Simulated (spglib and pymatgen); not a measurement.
## PrZn₅ in P6/mmm

```cif
data_PrZn5
_chemical_formula_sum 'Pr1 Zn5'
_space_group_name_H-M_alt 'P6/mmm'
_space_group_IT_number 191
_space_group_name_Hall '-P 6 2'
_cell_length_a 5.35663
_cell_length_b 5.35663
_cell_length_c 4.21195
_cell_angle_alpha 90.000
_cell_angle_beta 90.000
_cell_angle_gamma 120.000
loop_
_atom_site_label
_atom_site_type_symbol
_atom_site_symmetry_multiplicity
_atom_site_Wyckoff_symbol
_atom_site_fract_x
_atom_site_fract_y
_atom_site_fract_z
_atom_site_occupancy
Pr1 Pr 1 a 0.00000 0.00000 0.00000 1
Zn1 Zn 3 g 0.50000 0.50000 0.50000 1
Zn2 Zn 2 c 0.33333 0.66667 0.00000 1
```

Q: Describe the stacking of atomic layers parallel to (100) and the surface mesh of an ideal cut.

A: Surface mesh 4.212 Å × 5.357 Å, angle 90.0°, area 22.56 Å². The stacking repeats (up to a lateral shift) every 4.639 Å. Layers (atoms within 0.1 Å grouped), per mesh:

| layer | height (Å) | atoms | gap to next (Å) |
|---|---|---|---|
| 1 | 0.00 | Pr Zn | 1.55 |
| 2 | 1.55 | Zn | 0.77 |
| 3 | 2.32 | Zn2 | 0.77 |
| 4 | 3.09 | Zn | 1.55 |

Structure: Materials Project mp-12602, relaxed with DFT. Analysis: spglib and pymatgen, 0.01 Å.
